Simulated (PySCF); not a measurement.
Gas-phase reaction: 2 HBNH + 2 H = B2H6 + 2 N

Method: PySCF energies plus ideal-gas RRHO corrections (1 bar). † marks an energy on the PBE0/def2-TZVP geometry and frequencies; other levels use their own. MP2 and CCSD(T) freeze the core. 6-31G* has spherical d functions here. Open shells (unrestricted): H (multiplicity 2), N (multiplicity 4); the rest are closed-shell singlets. B3LYP is the form with VWN-RPA correlation. HBNH: computed as isolated molecules; such fragments, hydroxides, amides, oligomers or adducts are transient or little studied in the gas. MP2 isn't extrapolated to the basis-set limit. CCSD(T) isn't extrapolated to the basis-set limit.

| level | ΔH°(298 K), kJ |
|---|---|
| B3LYP/6-31G* | 411 |
| CCSD(T)/def2-SVP† | 378 |
| HF/def2-TZVP† | ___ |
| MP2/def2-SVP† | ___ |
| MP2/def2-TZVPP† | 475 |
| PBE/def2-SVP | 544 |
| PBE/def2-TZVP† | ___ |
| PBE0/def2-SVP† | ___ |
| r2SCAN/def2-TZVP† | 419 |

Task: Fill in the missing entries.

Result: 
- HF/def2-TZVP†, ΔH°(298 K), kJ: 66
- MP2/def2-SVP†, ΔH°(298 K), kJ: 453
- PBE/def2-TZVP†, ΔH°(298 K), kJ: 530
- PBE0/def2-SVP†, ΔH°(298 K), kJ: 455
